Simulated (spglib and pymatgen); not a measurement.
**MoF3 in Pm-3m**

Space group Pm-3m (No. 221); a = 4.104 Å, b = 4.104 Å, c = 4.104 Å, α = 90.00°, β = 90.00°, γ = 90.00°

```json
[
 {"atom": "Mo", "site": "1a", "symmetry": "m-3m", "x": "0.0000", "y": "0.0000", "z": "0.0000"},
 {"atom": "F", "site": "3d", "symmetry": "4/mm.m", "x": "0.0000", "y": "0.0000", "z": "0.5000"}
]
```

Q: Do the factor-group analysis of the Γ-point phonons.

A: Point group m-3m, 4 atoms in the primitive cell, 12 modes. Γ = 3T1u + T2u. Acoustic: T1u. IR active: 2T1u. Raman active: none. Silent: T2u. (Labels as in phonopy's character tables, standard setting.)

Q: Can this crystal be polar, piezoelectric or chiral, and how many independent tensor components has it?

A: 
| Quantity | Value |
|---|---|
| Point group | m-3m |
| Centre of inversion | yes |
| Chiral (Sohncke) group | no |
| Spontaneous polarisation | forbidden |
| Dielectric tensor | 1 independent; non-zero ε11, ε22, ε33 |
| Piezoelectric tensor | all zero |
| Elastic tensor | 3 independent; non-zero C11, C12, C13, C22, C23, C33, C44, C55, C66 |

(Cartesian frame: a along x, b in the xy plane; Voigt indices.)

Coordinates from mp-554201 of the Materials Project (computed, not measured). Worked out with spglib and pymatgen to 0.01 Å.
